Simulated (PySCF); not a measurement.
Gas-phase reaction: GaI3 + Ga2H6 = 3 GaH + 3 HI

Method: PySCF energies plus ideal-gas RRHO corrections (1 bar). † marks an energy on the PBE0/def2-TZVP geometry and frequencies; other levels use their own. MP2 and CCSD(T) freeze the core. All species are closed-shell singlets. I: scalar-relativistic def2 core potential, no spin-orbit coupling. Ga: all electrons, no relativistic terms. Ga2H6, GaH: computed as isolated molecules; such fragments, hydroxides, amides, oligomers or adducts are transient or little studied in the gas. MP2 isn't extrapolated to the basis-set limit; its ΔH°(298 K) is 749.0 kJ in def2-SVP and 780.4 kJ in def2-TZVPP. CCSD(T) isn't extrapolated to the basis-set limit; its ΔH°(298 K) is 671.4 kJ in def2-SVP and 706.2 kJ in def2-TZVPP. The harmonic model lacks anharmonicity and excited electronic states, which grow with temperature; levels with a mode under 35 cm⁻¹ are left out. Soft modes under 120 cm⁻¹ make the harmonic entropy rough for GaI3.

| level | ΔE electronic, kJ | ΔH°(298 K), kJ | ΔS°(298 K), J/K | ΔG°(1800 K), kJ |
|---|---|---|---|---|
| BLYP/def2-TZVP† | 570 | 538 | 536 | -397 |
| CCSD(T)/def2-SVP† | 704 | 671 | 536 | -263 |
| CCSD(T)/def2-TZVPP† | 739 | 706 | 536 | -229 |
| HF/def2-TZVP† | 640 | 607 | 536 | -327 |
| MP2/def2-SVP† | 781 | 749 | 536 | -186 |
| MP2/def2-TZVPP† | 813 | 780 | 536 | -154 |
| PBE/def2-SVP | 706 | 674 | 534 | -254 |
| PBE0/def2-QZVP† | 728 | 696 | 536 | -239 |
| PBE0/def2-SVP† | 744 | 712 | 536 | -223 |
| ωB97M-V/def2-TZVP† | 702 | 669 | 536 | -266 |
ΔH° is lowest at BLYP/def2-TZVP† and highest at MP2/def2-TZVPP†. No reference value is set beside these.
